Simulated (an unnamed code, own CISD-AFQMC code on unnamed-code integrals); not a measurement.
HAlF, SMILES `[F][AlH-]` (excited triplet) (charge -1, multiplicity 3). This triplet is an excited state, 1.08 eV above the relaxed singlet at the level composite: frozen-core CCSD(T) with HF/aug-cc-pVQZ and the correlation energy extrapolated as X^-3 from aug-cc-pVTZ and aug-cc-pVQZ, plus CCSDT(Q) minus CCSD(T) in aug-cc-pVDZ // B3LYP-D3(BJ)/def2-TZVPD (unnamed code).

Z-matrix (Å, degrees):
```
Al
F 1 1.7288
H 1 1.6228 2 114.41
```
Charge -1, spin multiplicity 3.

Frozen-core correlation energies in aug-cc-pVDZ at a geometry from B3LYP-D3(BJ)/def2-TZVPD, on an HF energy of -341.98513 Ha (<S^2> = 2.00). Wave-function levels are from the unnamed code, the walk from an own CISD-AFQMC code on the unnamed code integrals (time step 0.005/Ha, trial state from CCSD amplitudes, largest double 0.04).

```tsv
level	correlation energy (mHa)
MP2	-267.1
CCSD	-280.5
CCSD(T)	-287.2
CCSDT(Q)	-288.4
```

Task: What correlation energy does phaseless AFQMC give, and where does it lie among these levels?

Result: -287.9 ± 0.2 mHa (one standard error). AFQMC minus each level: MP2 -20.8 mHa, CCSD -7.4 mHa, CCSD(T) -0.7 mHa, CCSDT(Q) +0.5 mHa.
